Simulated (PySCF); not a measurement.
Gas-phase reaction: 2 SiH2Cl2 + SiH2 = 2 SiHCl2 + SiH4

Energies from PySCF, thermal terms from the rigid-rotor harmonic-oscillator model, ideal gas at 1 bar. † marks an energy on the PBE0/def2-TZVP geometry and frequencies; other levels use their own. MP2 freezes the core. Open shells (unrestricted): SiHCl2 (multiplicity 2); the rest are closed-shell singlets. SiHCl2: computed as isolated molecules; such fragments, hydroxides, amides, oligomers or adducts are transient or little studied in the gas. MP2 isn't extrapolated to the basis-set limit.

PBE0/def2-TZVP gives ΔH°(298 K) = 58 kJ.

### Question
What do ωB97M-V/def2-TZVP†, MP2/def2-SVP†, PBE0/def2-SVP† give?

### Answer
ωB97M-V/def2-TZVP†: 104 kJ; MP2/def2-SVP†: 81 kJ; PBE0/def2-SVP†: 59 kJ. For scale, ΔH°(298 K) is 58 kJ at this level, 104 kJ at ωB97M-V/def2-TZVP†, and runs from 36 to 141 kJ over the 20 levels computed († marks an energy on the PBE0/def2-TZVP geometry).
